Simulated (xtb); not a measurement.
C2H3O2, charge +1, singlet, at a GFN2-xTB geometry; GFN2-xTB run with xtb.

Input for xtb:
```
$ xtb mol.xyz --gfn 2 --chrg 1 --etemp 10 --json

# file mol.xyz
7

C     -0.04396386     0.69544035     0.00935354
C     -0.06464198    -0.82995851    -0.02787455
O      0.95492356     1.40616129     0.09362745
H     -1.02152515     1.20407087    -0.04387263
O     -1.09460501    -1.41727701    -0.09392788
H      0.92972043    -1.30803517     0.01232143
H      1.86089146     0.99999905     0.14508080
```

**Question.** What does xtb print? Leave out banner, timings and long lists.

**Answer.** 
```
   ID    Z sym.   atoms
    1    6 C      1, 2
    2    8 O      3, 5
    3    1 H      4, 6, 7

           -------------------------------------------------
          |                Calculation Setup                |
           -------------------------------------------------

           -------------------------------------------------
          |                 G F N 2 - x T B                 |
           -------------------------------------------------

          ...................................................
          :                      SETUP                      :
          :.................................................:
          :  # basis functions                  19          :
          :  # atomic orbitals                  19          :
          :  # shells                           11          :
          :  # electrons                        22          :
          :  max. iterations                   250          :
          :  Hamiltonian                  GFN2-xTB          :
          :  restarted?                      false          :
          :  GBSA solvation                  false          :
          :  PC potential                    false          :
          :  electronic temp.           10.0000000     K    :
          :  accuracy                    1.0000000          :
          :  -> integral cutoff          0.2500000E+02      :
          :  -> integral neglect         0.1000000E-07      :
          :  -> SCF convergence          0.1000000E-05 Eh   :
          :  -> wf. convergence          0.1000000E-03 e    :
          :  Broyden damping             0.4000000          :
          :  net charge                          1          :
          :  unpaired electrons                  0          :
          ...................................................

 iter      E             dE          RMSdq      gap      omega  full diag
   1    -13.4742937 -0.134743E+02  0.650E+00    2.06       0.0  T
   2    -13.4927307 -0.184370E-01  0.399E+00    1.23       1.0  T
   3    -13.4927446 -0.139375E-04  0.104E+00    0.93       1.0  T
   4    -13.4934499 -0.705260E-03  0.252E-01    0.99       1.0  T
   5    -13.4937195 -0.269562E-03  0.872E-02    1.02       1.0  T
   6    -13.4937204 -0.920562E-06  0.361E-02    1.02       1.0  T
   7    -13.4937253 -0.489802E-05  0.110E-02    1.03       3.4  T
   8    -13.4937253 -0.141940E-07  0.563E-03    1.03       6.7  T
   9    -13.4937254 -0.831401E-07  0.116E-03    1.03      32.7  T
[...]
         :: total energy             -13.362930615342 Eh    ::
[...]
                  HL-Gap            0.0377853 Eh            1.0282 eV
             Fermi-level           -0.6418617 Eh          -17.4659 eV

     #   Z          covCN         q      C6AA      α(0)
     1   6 C        2.754     0.198    23.770     7.984
     2   6 C        2.753     0.191    23.920     8.009
     3   8 O        1.656    -0.050    15.162     5.256
     4   1 H        0.923     0.227     0.970     1.540
     5   8 O        0.857    -0.107    16.620     5.466
     6   1 H        0.923     0.122     1.594     1.975
     7   1 H        0.800     0.419     0.452     1.057

 Mol. C6AA /au·bohr⁶  :        423.485882
 Mol. C8AA /au·bohr⁸  :       9628.313679
 Mol. α(0) /au        :         31.286389

Wiberg/Mayer (AO) data.
largest (>0.10) Wiberg bond orders for each atom

 ---------------------------------------------------------------------------
     #   Z sym  total        # sym  WBO       # sym  WBO       # sym  WBO
 ---------------------------------------------------------------------------
     1   6 C    3.723 --     3 O    1.755     2 C    0.961     4 H    0.898
     2   6 C    3.916 --     5 O    2.002     1 C    0.961     6 H    0.914
     3   8 O    2.634 --     1 C    1.755     7 H    0.781
     4   1 H    0.948 --     1 C    0.898
     5   8 O    2.208 --     2 C    2.002
     6   1 H    0.985 --     2 C    0.914
     7   1 H    0.825 --     3 O    0.781
 ---------------------------------------------------------------------------

Topologies differ in total number of bonds
Writing topology from bond orders to xtbtopo.mol

molecular dipole:
                 x           y           z       tot (Debye)
 q only:        1.339       1.120       0.102
   full:        1.634       1.144       0.120       5.078
molecular quadrupole (traceless):
                xx          xy          yy          xz          yz          zz
 q only:        4.214       0.646       0.202       0.586       0.169      -4.416
  q+dip:        5.549      -1.316      -1.015       0.637       0.033      -4.534
   full:        4.303      -1.011      -1.863       0.447      -0.018      -2.441

           -------------------------------------------------
          | TOTAL ENERGY              -13.362930615342 Eh   |
          | GRADIENT NORM               0.000054467709 Eh/α |
          | HOMO-LUMO GAP               1.028189930386 eV   |
           -------------------------------------------------

normal termination of xtb
```
